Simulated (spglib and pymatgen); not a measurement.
Space group P2₁/c (No. 14); a = 5.6033 Å, b = 5.8734 Å, c = 9.8354 Å, α = 90.00°, β = 124.25°, γ = 90.00°

| atom | site | symmetry | x | y | z |
|---|---|---|---|---|---|
| Ca | 2b | -1 | 0.5000 | 0.5000 | 0.5000 |
| Ca | 4e | 1 | 0.2742 | 0.0554 | 0.2584 |
| W | 2c | -1 | 0.0000 | 0.0000 | 0.5000 |
| O | 4e | 1 | 0.1078 | 0.4415 | 0.2250 |
| O | 4e | 1 | 0.2437 | 0.7751 | 0.0747 |
| O | 4e | 1 | 0.3350 | 0.3240 | 0.0500 |

Question: List all atoms of the conventional cell.

Answer: 20 atoms, in fractional coordinates:

| atom | x | y | z |
|---|---|---|---|
| Ca | 0.5000 | 0.0000 | 0.0000 |
| Ca | 0.5000 | 0.5000 | 0.5000 |
| Ca | 0.2742 | 0.0554 | 0.2584 |
| Ca | 0.2742 | 0.4446 | 0.7584 |
| Ca | 0.7258 | 0.5554 | 0.2416 |
| Ca | 0.7258 | 0.9446 | 0.7416 |
| W | 0.0000 | 0.0000 | 0.5000 |
| W | 0.0000 | 0.5000 | 0.0000 |
| O | 0.1078 | 0.0585 | 0.7250 |
| O | 0.1078 | 0.4415 | 0.2250 |
| O | 0.8922 | 0.5585 | 0.7750 |
| O | 0.8922 | 0.9415 | 0.2750 |
| O | 0.2437 | 0.7249 | 0.5747 |
| O | 0.2437 | 0.7751 | 0.0747 |
| O | 0.7563 | 0.2249 | 0.9253 |
| O | 0.7563 | 0.2751 | 0.4253 |
| O | 0.3350 | 0.1760 | 0.5500 |
| O | 0.3350 | 0.3240 | 0.0500 |
| O | 0.6650 | 0.6760 | 0.9500 |
| O | 0.6650 | 0.8240 | 0.4500 |

The structure is the DFT-relaxed one (GGA, GGA+U or r2SCAN) of Materials Project entry mp-779906. (spglib and pymatgen; tolerance 0.01 Å.)
